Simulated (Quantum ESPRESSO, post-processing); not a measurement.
# Al2Te2, 1 layer, stepped through biaxial strain, part 7 of 7

Aim: how the results for Al2Te2, 1 layer change with biaxial strain.

Quantum ESPRESSO 7.5; plane-wave DFT, PBE, GBRV ultrasoft pseudopotentials.

So far. Step 7 (Relaxing the ions, -3 %): The relaxation lowers the energy by 6 meV an atom. Step 9 (Relaxation with pw.x, 3 %): The relaxation lowers the energy by 5 meV an atom.

## 11. Relaxation with pw.x, 4 %

m8.relax.in

```
&control
  prefix = 'm8.relax'
  outdir = './out'
  pseudo_dir = './pseudo'
  nstep = 40
  forc_conv_thr = 0.0003
  calculation = 'relax'
  tstress = .true.
/
&system
  ibrav = 0
  nat = 4
  ntyp = 2
  ecutwfc = 50
  ecutrho = 250
  occupations = 'smearing'
  smearing = 'fd'
  degauss = 0.002
/
&electrons
  conv_thr = 1e-09
  mixing_beta = 0.4
  electron_maxstep = 120
  mixing_mode = 'plain'
/
&ions
/
ATOMIC_SPECIES
  Te  127.6000  te_pbe_v1.uspp.F.UPF
  Al  26.9815  al_pbe_v1.uspp.F.UPF
CELL_PARAMETERS angstrom
  4.27550918496000 0.00000000000000 0.00000000000000
  -2.13775459248000 3.70269956888000 0.00000000000000
  0.00000000000000 0.00000000000000 19.69683879100000
ATOMIC_POSITIONS crystal
  Te  0.333333333300 0.666666666700 0.369573593700
  Al  0.000000000000 0.000000000000 0.434755107100
  Al  0.000000000000 0.000000000000 0.565244892900
  Te  0.333333333300 0.666666666700 0.630426406300
K_POINTS automatic
  12 12 1 0 0 0
```

Launch:

```sh
$ OMP_NUM_THREADS=1 mpirun -n 4 pw.x -nk 4 -in m8.relax.in > m8.relax.out
```

The log of the run:

```text
[banner, memory and clock lines left out]
Program PWSCF v.7.5 starts
[...]
Message from routine setup:
[...]
number of electrons       =        18.00
     number of Kohn-Sham states=           13
     kinetic-energy cutoff     =      50.0000  Ry
     charge density cutoff     =     250.0000  Ry
[...]
number of k points=    19  Fermi-Dirac smearing, width (Ry)=  0.0020
[...]
Dense  grid:   140461 G-vectors     FFT dimensions: (  45,  45, 192)
[...]
negative rho (up, down):  1.175E-04 0.000E+00
     Starting wfcs are   16 randomized atomic wfcs
[...]
negative rho (up, down):  8.914E-05 0.000E+00
[...]
estimated scf accuracy    <       0.06105358 Ry
[...]
negative rho (up, down):  8.783E-05 0.000E+00
[...]
estimated scf accuracy    <       0.01765891 Ry
[...]
negative rho (up, down):  8.824E-05 0.000E+00
[...]
estimated scf accuracy    <       0.00092144 Ry
[...]
negative rho (up, down):  9.112E-05 0.000E+00
[...]
estimated scf accuracy    <       0.00063681 Ry
[...]
negative rho (up, down):  9.907E-05 0.000E+00
[...]
estimated scf accuracy    <       0.00009072 Ry
[...]
negative rho (up, down):  9.848E-05 0.000E+00
[...]
estimated scf accuracy    <       0.00005539 Ry
[...]
negative rho (up, down):  9.881E-05 0.000E+00
[...]
estimated scf accuracy    <       0.00000111 Ry
[...]
negative rho (up, down):  9.908E-05 0.000E+00
[...]
estimated scf accuracy    <       0.00000049 Ry
[...]
negative rho (up, down):  9.944E-05 0.000E+00
[...]
estimated scf accuracy    <       0.00000002 Ry
[...]
negative rho (up, down):  9.965E-05 0.000E+00
[...]
estimated scf accuracy    <          6.4E-09 Ry
[...]
negative rho (up, down):  9.979E-05 0.000E+00
[...]
estimated scf accuracy    <          1.6E-09 Ry
[...]
negative rho (up, down):  1.000E-04 0.000E+00
[...]
the Fermi energy is    -0.6591 ev
!    total energy              =     -66.51647203 Ry
     estimated scf accuracy    <          3.1E-10 Ry
     smearing contrib. (-TS)   =      -0.00000000 Ry
     internal energy E=F+TS    =     -66.51647203 Ry
[...]
one-electron contribution =    -152.15176461 Ry
     hartree contribution      =      79.64243103 Ry
     xc contribution           =     -37.18084183 Ry
     ewald contribution        =      43.17370339 Ry
     convergence has been achieved in  12 iterations
     negative rho (up, down):  1.000E-04 0.000E+00
[...]
Total force =     0.031395     Total SCF correction =     0.000040
[...]
negative rho (up, down):  1.000E-04 0.000E+00
[...]
negative rho (up, down):  9.689E-05 0.000E+00
[...]
negative rho (up, down):  9.426E-05 0.000E+00
[...]
estimated scf accuracy    <       0.00002363 Ry
[...]
negative rho (up, down):  9.353E-05 0.000E+00
[...]
estimated scf accuracy    <       0.00000512 Ry
[...]
negative rho (up, down):  9.352E-05 0.000E+00
[...]
estimated scf accuracy    <       0.00000171 Ry
[...]
negative rho (up, down):  9.376E-05 0.000E+00
[...]
estimated scf accuracy    <       0.00000015 Ry
[...]
negative rho (up, down):  9.391E-05 0.000E+00
[...]
estimated scf accuracy    <       0.00000001 Ry
[...]
negative rho (up, down):  9.376E-05 0.000E+00
[...]
estimated scf accuracy    <          2.8E-09 Ry
[...]
negative rho (up, down):  9.358E-05 0.000E+00
[...]
the Fermi energy is    -0.6555 ev
!    total energy              =     -66.51729614 Ry
     estimated scf accuracy    <          1.8E-10 Ry
     smearing contrib. (-TS)   =      -0.00000000 Ry
     internal energy E=F+TS    =     -66.51729614 Ry
[...]
one-electron contribution =    -152.59246806 Ry
     hartree contribution      =      79.85835691 Ry
     xc contribution           =     -37.18734653 Ry
     ewald contribution        =      43.40416154 Ry
     convergence has been achieved in   7 iterations
     negative rho (up, down):  9.358E-05 0.000E+00
[...]
Total force =     0.021449     Total SCF correction =     0.000002
[...]
negative rho (up, down):  9.358E-05 0.000E+00
[...]
negative rho (up, down):  9.282E-05 0.000E+00
[...]
negative rho (up, down):  8.911E-05 0.000E+00
[...]
estimated scf accuracy    <       0.00002244 Ry
[...]
negative rho (up, down):  8.741E-05 0.000E+00
[...]
estimated scf accuracy    <       0.00000519 Ry
[...]
negative rho (up, down):  8.754E-05 0.000E+00
[...]
estimated scf accuracy    <       0.00000173 Ry
[...]
negative rho (up, down):  8.852E-05 0.000E+00
[...]
estimated scf accuracy    <       0.00000013 Ry
[...]
negative rho (up, down):  8.863E-05 0.000E+00
[...]
estimated scf accuracy    <       0.00000001 Ry
[...]
negative rho (up, down):  8.852E-05 0.000E+00
[...]
estimated scf accuracy    <          2.3E-09 Ry
[...]
negative rho (up, down):  8.847E-05 0.000E+00
[...]
estimated scf accuracy    <          1.3E-10 Ry
[...]
negative rho (up, down):  8.838E-05 0.000E+00
[...]
the Fermi energy is    -0.6508 ev
!    total energy              =     -66.51781608 Ry
     estimated scf accuracy    <          2.1E-11 Ry
     smearing contrib. (-TS)   =      -0.00000000 Ry
     internal energy E=F+TS    =     -66.51781608 Ry
[...]
one-electron contribution =    -153.10811406 Ry
     hartree contribution      =      80.11194422 Ry
     xc contribution           =     -37.19415434 Ry
     ewald contribution        =      43.67250810 Ry
     convergence has been achieved in   8 iterations
     negative rho (up, down):  8.838E-05 0.000E+00
[...]
Total force =     0.013673     Total SCF correction =     0.000009
[...]
negative rho (up, down):  8.838E-05 0.000E+00
[...]
negative rho (up, down):  9.277E-05 0.000E+00
[...]
negative rho (up, down):  8.763E-05 0.000E+00
[...]
estimated scf accuracy    <       0.00003863 Ry
[...]
negative rho (up, down):  8.556E-05 0.000E+00
[...]
estimated scf accuracy    <       0.00000868 Ry
[...]
negative rho (up, down):  8.465E-05 0.000E+00
[...]
estimated scf accuracy    <       0.00000314 Ry
[...]
negative rho (up, down):  8.476E-05 0.000E+00
[...]
estimated scf accuracy    <       0.00000021 Ry
[...]
negative rho (up, down):  8.482E-05 0.000E+00
[...]
estimated scf accuracy    <       0.00000001 Ry
[...]
negative rho (up, down):  8.472E-05 0.000E+00
[...]
estimated scf accuracy    <          1.3E-09 Ry
[...]
negative rho (up, down):  8.468E-05 0.000E+00
[...]
estimated scf accuracy    <          4.7E-10 Ry
[...]
negative rho (up, down):  8.468E-05 0.000E+00
[...]
estimated scf accuracy    <          1.9E-09 Ry
[...]
negative rho (up, down):  8.469E-05 0.000E+00
[...]
estimated scf accuracy    <          2.4E-10 Ry
[...]
negative rho (up, down):  8.470E-05 0.000E+00
[...]
the Fermi energy is    -0.6363 ev
!    total energy              =     -66.51833000 Ry
     estimated scf accuracy    <          1.5E-11 Ry
     smearing contrib. (-TS)   =      -0.00000000 Ry
     internal energy E=F+TS    =     -66.51833000 Ry
[...]
one-electron contribution =    -154.60390014 Ry
     hartree contribution      =      80.85137150 Ry
     xc contribution           =     -37.21061259 Ry
     ewald contribution        =      44.44481123 Ry
     convergence has been achieved in   9 iterations
     negative rho (up, down):  8.470E-05 0.000E+00
[...]
Total force =     0.009849     Total SCF correction =     0.000008
[...]
negative rho (up, down):  8.470E-05 0.000E+00
[...]
negative rho (up, down):  9.009E-05 0.000E+00
[...]
negative rho (up, down):  8.753E-05 0.000E+00
[...]
estimated scf accuracy    <       0.00002481 Ry
[...]
negative rho (up, down):  8.703E-05 0.000E+00
[...]
estimated scf accuracy    <       0.00000639 Ry
[...]
negative rho (up, down):  8.681E-05 0.000E+00
[...]
estimated scf accuracy    <       0.00000229 Ry
[...]
negative rho (up, down):  8.689E-05 0.000E+00
[...]
estimated scf accuracy    <       0.00000013 Ry
[...]
negative rho (up, down):  8.704E-05 0.000E+00
[...]
estimated scf accuracy    <       0.00000001 Ry
[...]
negative rho (up, down):  8.716E-05 0.000E+00
[...]
estimated scf accuracy    <          7.3E-10 Ry
[...]
negative rho (up, down):  8.725E-05 0.000E+00
[...]
estimated scf accuracy    <          9.7E-11 Ry
[...]
negative rho (up, down):  8.738E-05 0.000E+00
[...]
the Fermi energy is    -0.6252 ev
!    total energy              =     -66.51850761 Ry
     estimated scf accuracy    <          1.1E-11 Ry
     smearing contrib. (-TS)   =      -0.00000000 Ry
     internal energy E=F+TS    =     -66.51850761 Ry
[...]
one-electron contribution =    -155.57141928 Ry
     hartree contribution      =      81.33220051 Ry
     xc contribution           =     -37.21906431 Ry
     ewald contribution        =      44.93977548 Ry
     convergence has been achieved in   8 iterations
     negative rho (up, down):  8.738E-05 0.000E+00
[...]
Total force =     0.010257     Total SCF correction =     0.000002
[...]
negative rho (up, down):  8.738E-05 0.000E+00
[...]
negative rho (up, down):  1.033E-04 0.000E+00
[...]
negative rho (up, down):  9.671E-05 0.000E+00
[...]
estimated scf accuracy    <       0.00003234 Ry
[...]
negative rho (up, down):  9.534E-05 0.000E+00
[...]
estimated scf accuracy    <       0.00001164 Ry
[...]
negative rho (up, down):  9.397E-05 0.000E+00
[...]
estimated scf accuracy    <       0.00000277 Ry
[...]
negative rho (up, down):  9.438E-05 0.000E+00
[...]
estimated scf accuracy    <       0.00000019 Ry
[...]
negative rho (up, down):  9.486E-05 0.000E+00
[...]
estimated scf accuracy    <       0.00000002 Ry
[...]
negative rho (up, down):  9.519E-05 0.000E+00
[...]
estimated scf accuracy    <          2.1E-09 Ry
[...]
negative rho (up, down):  9.540E-05 0.000E+00
[...]
estimated scf accuracy    <          1.6E-10 Ry
[...]
negative rho (up, down):  9.553E-05 0.000E+00
[...]
estimated scf accuracy    <          1.9E-10 Ry
[...]
negative rho (up, down):  9.561E-05 0.000E+00
[...]
estimated scf accuracy    <          1.7E-10 Ry
[...]
negative rho (up, down):  9.573E-05 0.000E+00
[...]
the Fermi energy is    -0.6109 ev
!    total energy              =     -66.51869134 Ry
     estimated scf accuracy    <          8.2E-12 Ry
     smearing contrib. (-TS)   =      -0.00000000 Ry
     internal energy E=F+TS    =     -66.51869134 Ry
[...]
one-electron contribution =    -156.70106838 Ry
     hartree contribution      =      81.89504576 Ry
     xc contribution           =     -37.22775091 Ry
     ewald contribution        =      45.51508218 Ry
     convergence has been achieved in  10 iterations
     negative rho (up, down):  9.573E-05 0.000E+00
[...]
Total force =     0.007639     Total SCF correction =     0.000007
[...]
negative rho (up, down):  9.573E-05 0.000E+00
[...]
negative rho (up, down):  1.050E-04 0.000E+00
[...]
negative rho (up, down):  1.019E-04 0.000E+00
[...]
estimated scf accuracy    <       0.00000961 Ry
[...]
negative rho (up, down):  1.014E-04 0.000E+00
[...]
estimated scf accuracy    <       0.00000389 Ry
[...]
negative rho (up, down):  1.009E-04 0.000E+00
[...]
estimated scf accuracy    <       0.00000109 Ry
[...]
negative rho (up, down):  1.018E-04 0.000E+00
[...]
estimated scf accuracy    <       0.00000006 Ry
[...]
negative rho (up, down):  1.023E-04 0.000E+00
[...]
estimated scf accuracy    <          3.4E-09 Ry
[...]
negative rho (up, down):  1.026E-04 0.000E+00
[...]
estimated scf accuracy    <          3.3E-09 Ry
[...]
negative rho (up, down):  1.028E-04 0.000E+00
[...]
estimated scf accuracy    <          5.4E-10 Ry
[...]
negative rho (up, down):  1.029E-04 0.000E+00
[...]
estimated scf accuracy    <          4.5E-11 Ry
[...]
negative rho (up, down):  1.031E-04 0.000E+00
[...]
the Fermi energy is    -0.6012 ev
!    total energy              =     -66.51877200 Ry
     estimated scf accuracy    <          1.7E-11 Ry
     smearing contrib. (-TS)   =      -0.00000000 Ry
     internal energy E=F+TS    =     -66.51877200 Ry
[...]
one-electron contribution =    -157.30223692 Ry
     hartree contribution      =      82.19581654 Ry
     xc contribution           =     -37.23138837 Ry
     ewald contribution        =      45.81903674 Ry
     convergence has been achieved in   9 iterations
     negative rho (up, down):  1.031E-04 0.000E+00
[...]
Total force =     0.002565     Total SCF correction =     0.000006
[...]
negative rho (up, down):  1.031E-04 0.000E+00
[...]
negative rho (up, down):  1.045E-04 0.000E+00
[...]
negative rho (up, down):  1.043E-04 0.000E+00
[...]
estimated scf accuracy    <       0.00000091 Ry
[...]
negative rho (up, down):  1.043E-04 0.000E+00
[...]
estimated scf accuracy    <       0.00000028 Ry
[...]
negative rho (up, down):  1.042E-04 0.000E+00
[...]
estimated scf accuracy    <       0.00000008 Ry
[...]
negative rho (up, down):  1.042E-04 0.000E+00
[...]
estimated scf accuracy    <          5.5E-09 Ry
[...]
negative rho (up, down):  1.042E-04 0.000E+00
[...]
estimated scf accuracy    <          2.3E-09 Ry
[...]
negative rho (up, down):  1.042E-04 0.000E+00
[...]
estimated scf accuracy    <          7.0E-11 Ry
[...]
negative rho (up, down):  1.043E-04 0.000E+00
[...]
estimated scf accuracy    <          1.6E-10 Ry
[...]
negative rho (up, down):  1.043E-04 0.000E+00
[...]
estimated scf accuracy    <          4.3E-11 Ry
[...]
negative rho (up, down):  1.043E-04 0.000E+00
[...]
the Fermi energy is    -0.6011 ev
!    total energy              =     -66.51878117 Ry
     estimated scf accuracy    <          4.3E-12 Ry
     smearing contrib. (-TS)   =      -0.00000000 Ry
     internal energy E=F+TS    =     -66.51878117 Ry
[...]
one-electron contribution =    -157.20797495 Ry
     hartree contribution      =      82.14955232 Ry
     xc contribution           =     -37.23008512 Ry
     ewald contribution        =      45.76972657 Ry
     convergence has been achieved in   9 iterations
     negative rho (up, down):  1.043E-04 0.000E+00
[...]
Total force =     0.000487     Total SCF correction =     0.000005
[...]
negative rho (up, down):  1.043E-04 0.000E+00
[...]
```

The job ended after 3 min (4 MPI ranks of Arm Neoverse V1, shared host; peak memory 0.82 GiB; 12 min of CPU time).

The steps of the relaxation:

```csv
step,energy less that of the first step (eV),largest force (eV/Å)
1,0.0000,0.4111
2,-0.0112,0.3228
3,-0.0183,0.2389
4,-0.0233,0.1326
5,-0.0253,0.1640
6,-0.0277,0.1860
7,-0.0302,0.1363
8,-0.0313,0.0399
9,-0.0314,0.0068
```

The atoms that moved most (Å):

```csv
atom,dx,dy,dz,length
Te1,0.000,0.000,0.078,0.078
Te4,0.000,0.000,-0.078,0.078
```

The relaxed structure:

```xyz
4
Lattice="4.2755 0.0000 0.0000 -2.1378 3.7027 0.0000 0.0000 0.0000 19.6968" Properties=species:S:1:pos:R:3
Te    0.0000    2.4685    7.3577
Al    0.0000    0.0000    8.5636
Al    0.0000    0.0000   11.1332
Te    0.0000    2.4685   12.3392
```

The relaxation lowers the energy by 8 meV an atom.

Read from the output:

| Property | Result |
| --- | --- |
| free energy | -905.0341 eV |
| Fermi energy | -0.6011 eV |

## 12. Self-consistent run, 4 %

m8.scf.in

```
&control
  prefix = 'm8.scf'
  outdir = './out'
  pseudo_dir = './pseudo'
  calculation = 'scf'
  tprnfor = .true.
/
&system
  ibrav = 0
  nat = 4
  ntyp = 2
  ecutwfc = 40
  ecutrho = 200
  occupations = 'smearing'
  smearing = 'fd'
  degauss = 0.002
  nbnd = 13
/
&electrons
  conv_thr = 1e-09
  mixing_beta = 0.4
  electron_maxstep = 120
  mixing_mode = 'plain'
/
ATOMIC_SPECIES
  Te  127.6000  te_pbe_v1.uspp.F.UPF
  Al  26.9815  al_pbe_v1.uspp.F.UPF
CELL_PARAMETERS angstrom
  4.27550918496000 0.00000000000000 0.00000000000000
  -2.13775459248000 3.70269956888000 0.00000000000000
  0.00000000000000 0.00000000000000 19.69683879100000
ATOMIC_POSITIONS crystal
  Te  0.333333333300 0.666666666700 0.373545490300
  Al  0.000000000000 0.000000000000 0.434770132100
  Al  0.000000000000 0.000000000000 0.565229867900
  Te  0.333333333300 0.666666666700 0.626454509700
K_POINTS automatic
  12 12 1 0 0 0
```

Launch:

```sh
$ OMP_NUM_THREADS=1 mpirun -n 4 pw.x -nk 4 -in m8.scf.in > m8.scf.out
```

The log of the run:

```text
[banner, memory and clock lines left out]
Program PWSCF v.7.5 starts
[...]
Message from routine setup:
[...]
number of electrons       =        18.00
     number of Kohn-Sham states=           13
     kinetic-energy cutoff     =      40.0000  Ry
     charge density cutoff     =     200.0000  Ry
[...]
number of k points=    19  Fermi-Dirac smearing, width (Ry)=  0.0020
[...]
Dense  grid:   100643 G-vectors     FFT dimensions: (  40,  40, 180)
[...]
negative rho (up, down):  1.417E-04 0.000E+00
     Starting wfcs are   16 randomized atomic wfcs
[...]
negative rho (up, down):  1.478E-04 0.000E+00
[...]
estimated scf accuracy    <       0.06494243 Ry
[...]
negative rho (up, down):  1.607E-04 0.000E+00
[...]
estimated scf accuracy    <       0.01836480 Ry
[...]
negative rho (up, down):  1.620E-04 0.000E+00
[...]
estimated scf accuracy    <       0.00082606 Ry
[...]
negative rho (up, down):  1.573E-04 0.000E+00
[...]
estimated scf accuracy    <       0.00031056 Ry
[...]
negative rho (up, down):  1.576E-04 0.000E+00
[...]
estimated scf accuracy    <       0.00009842 Ry
[...]
negative rho (up, down):  1.582E-04 0.000E+00
[...]
estimated scf accuracy    <       0.00000931 Ry
[...]
negative rho (up, down):  1.583E-04 0.000E+00
[...]
estimated scf accuracy    <       0.00000468 Ry
[...]
negative rho (up, down):  1.589E-04 0.000E+00
[...]
estimated scf accuracy    <       0.00000068 Ry
[...]
negative rho (up, down):  1.592E-04 0.000E+00
[...]
estimated scf accuracy    <       0.00000006 Ry
[...]
negative rho (up, down):  1.594E-04 0.000E+00
[...]
estimated scf accuracy    <          5.0E-09 Ry
[...]
negative rho (up, down):  1.595E-04 0.000E+00
[...]
estimated scf accuracy    <          1.8E-09 Ry
[...]
negative rho (up, down):  1.596E-04 0.000E+00
[...]
the Fermi energy is    -0.6172 ev
!    total energy              =     -66.51876016 Ry
     estimated scf accuracy    <          2.3E-10 Ry
     smearing contrib. (-TS)   =      -0.00000000 Ry
     internal energy E=F+TS    =     -66.51876016 Ry
[...]
one-electron contribution =    -157.20780283 Ry
     hartree contribution      =      82.14938827 Ry
     xc contribution           =     -37.23007219 Ry
     ewald contribution        =      45.76972659 Ry
     convergence has been achieved in  12 iterations
     negative rho (up, down):  1.596E-04 0.000E+00
[...]
Total force =     0.000481     Total SCF correction =     0.000017
[...]
```

Run time: 19 s. Hardware: 4 MPI ranks; peak memory 0.55 GiB.

Read from the output:

```
free energy                          : -905.0338 eV
Fermi energy                         : -0.6172 eV
valence top, on the run's zero       : -1.504 eV
conduction bottom, on the run's zero : 0.06718 eV
gap by band count                    : 1.571 eV
```

## 13. The series side by side

The series in one table, energies over the lowest:

```csv
biaxial strain,energy (eV),gap along the path (eV),upper vacuum level over the valence top of the mesh (eV),lower vacuum level over that top (eV)
-4 %,0.1149,1.663,5.242,5.242
-3 %,0.0633,1.848,5.382,5.382
-2 %,0.0276,1.947,5.436,5.436
-1 %,0.0068,1.933,5.395,5.395
0 %,0.0000,1.853,5.356,5.356
1 %,0.0063,1.777,5.321,5.321
2 %,0.0250,1.706,5.293,5.293
3 %,0.0552,1.639,5.268,5.268
4 %,0.0961,1.571,5.25,5.25
```

## 14. A check by hand

A parabola through the energies within ±2 % has E = 65.72 eV × ε² -0.056 eV × ε; for the curvature, over A = 14.637 Å² this is 65.72 × 1/14.637 × 16.02 = 72 N/m.

## 15. Results

```json
{
  "C11 + C12": "72 N/m",
  "gap along the path, at -4 % and at 4 %": "1.66, 1.57 eV",
  "upper vacuum level over the valence top of the mesh, at -4 % and at 4 %": "5.24, 5.25 eV",
  "lower vacuum level over that top, at -4 % and at 4 %": "5.24, 5.25 eV"
}
```

The series holds 9 members; C11 + C12: 72 N/m (PBE, GBRV ultrasoft). The energy is lowest near zero strain. From -4 % to 4 % the gap along the path goes from 1.66 to 1.57 eV by way of 1.95 at -2 %. From -4 % to 4 % the upper vacuum level over the valence top of the mesh goes from 5.24 to 5.25 eV by way of 5.44 at -2 %. From -4 % to 4 % the lower vacuum level over that top goes from 5.24 to 5.25 eV by way of 5.44 at -2 %. Semilocal gaps are too small; the 1×1 cell can't ripple over many cells under compression as a free sheet would. No spin-orbit coupling.

[Logs are printed without paths, hosts, clocks, repeated set-up lines and the standing remarks that a program may print on its own settings, such as how far it seeks lower states.]

[Hosts, paths, dates, database ids (printed as entryN), source tags and the programs' standing remarks are cut or masked in the printed files.]

[Maps of the electrostatic potential energy from the unnamed code leave out the sawtooth potential of an applied field or a dipole correction, so their vacuum need not be flat; planar profiles and work functions include it.]
